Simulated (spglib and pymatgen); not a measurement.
Space group I4/m (No. 87); a = 6.486 Å, b = 6.486 Å, c = 4.076 Å, α = 90.00°, β = 90.00°, γ = 90.00°

```
atom  site  symmetry       x       y       z
----  ----  --------  ------  ------  ------
Cr      2a     4/m..  0.0000  0.0000  0.0000
Au      8h       m..  0.3976  0.2032  0.0000
```

Expand the sites to the full conventional cell.

10 atoms, in fractional coordinates:

| atom | x | y | z |
|---|---|---|---|
| Cr | 0.0000 | 0.0000 | 0.0000 |
| Cr | 0.5000 | 0.5000 | 0.5000 |
| Au | 0.1024 | 0.2968 | 0.5000 |
| Au | 0.2032 | 0.6024 | 0.0000 |
| Au | 0.2968 | 0.8976 | 0.5000 |
| Au | 0.3976 | 0.2032 | 0.0000 |
| Au | 0.6024 | 0.7968 | 0.0000 |
| Au | 0.7032 | 0.1024 | 0.5000 |
| Au | 0.7968 | 0.3976 | 0.0000 |
| Au | 0.8976 | 0.7032 | 0.5000 |

The structure is the DFT-relaxed one (GGA, GGA+U or r2SCAN) of Materials Project entry mp-1070789. Analysis: spglib and pymatgen, 0.01 Å.
